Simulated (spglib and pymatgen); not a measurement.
# CoAsRh in Pnma

```cif
data_As4Co4Rh4
_chemical_formula_sum 'Co4 As4 Rh4'
_space_group_name_H-M_alt 'Pnma'
_space_group_IT_number 62
_space_group_name_Hall '-P 2ac 2n'
_cell_length_a 5.95988
_cell_length_b 3.79958
_cell_length_c 7.02104
_cell_angle_alpha 90.000
_cell_angle_beta 90.000
_cell_angle_gamma 90.000
loop_
_atom_site_label
_atom_site_type_symbol
_atom_site_symmetry_multiplicity
_atom_site_Wyckoff_symbol
_atom_site_fract_x
_atom_site_fract_y
_atom_site_fract_z
_atom_site_occupancy
Co1 Co 4 c 0.35695 0.25000 0.43763 1
As1 As 4 c 0.23751 0.25000 0.12471 1
Rh1 Rh 4 c 0.03448 0.75000 0.32954 1
```

Problem. Describe the stacking of atomic layers parallel to (010) and the surface mesh of an ideal cut.

Solution. Surface mesh 5.960 Å × 7.021 Å, angle 90.0°, area 41.84 Å². The stacking repeats (up to a lateral shift) every 3.800 Å. Layers (atoms within 0.1 Å grouped), per mesh:

| layer | height (Å) | atoms | gap to next (Å) |
|---|---|---|---|
| 1 | 0.00 | As2 Co2 Rh2 | 1.90 |
| 2 | 1.90 | As2 Co2 Rh2 | 1.90 |

Structure: Materials Project mp-22546, relaxed with DFT. (spglib and pymatgen; tolerance 0.01 Å.)
